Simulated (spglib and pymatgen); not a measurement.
Total pair distribution g(r) of the ideal crystal, all pairs weighted alike, broadened by a Gaussian of σ = 0.08 Å:

```
r (Å) | g(r)
      2.5 |  0.00
      2.6 |  0.03
      2.7 | ### 0.76
      2.8 | ##################### 4.79
      2.9 | ############################## 6.72
      3.0 | ################## 4.06
      3.1 | ############ 2.70
      3.2 | ### 0.61
      3.3 |  0.03
      3.4 |  0.00
      3.5 |  0.00
      3.6 |  0.10
      3.7 | ### 0.66
      3.8 | #### 0.93
      3.9 | # 0.27
      4.0 |  0.02
      4.1 |  0.03
      4.2 | ## 0.43
      4.3 | ###### 1.42
      4.4 | #### 0.98
      4.5 | # 0.14
      4.6 |  0.02
      4.7 | ## 0.34
      4.8 | ######## 1.84
      4.9 | ######### 2.07
      5.0 | ### 0.71
      5.1 | ########## 2.14
      5.2 | ################### 4.15
      5.3 | ######## 1.70
      5.4 | # 0.15
      5.5 |  0.02
      5.6 | ## 0.35
      5.7 | ####### 1.49
      5.8 | ###### 1.31
      5.9 | ## 0.47
      6.0 | ###### 1.41
```

Q: Pick the candidate that matches the pair distribution.
(A) PdCl2, P2/m (No. 10), a = 4.3703 Å, b = 3.4202 Å, c = 11.8752 Å, α = γ = 90.00°, β = 93.16°
(B) HgPd, P4/mmm (No. 123), a = b = 3.0614 Å, c = 3.7748 Å, α = β = γ = 90.00°
(C) GePd2, P-62m (No. 189), a = b = 6.6931 Å, c = 3.4979 Å, α = β = 90.00°, γ = 120.00°
(D) HgS, F-43m (No. 216), a = b = c = 5.9393 Å, α = β = γ = 90.00°

A: B, HgPd, P4/mmm (No. 123), a = b = 3.0614 Å, c = 3.7748 Å, α = β = γ = 90.00°

Other candidates: GePd2, DFT-relaxed, Materials Project mp-423; PdCl2, DFT-relaxed, Materials Project mp-1018888; HgS, DFT-relaxed, Materials Project mp-1123.

Coordinates from mp-2685 of the Materials Project (computed, not measured). By spglib and pymatgen, symprec 0.01 Å.
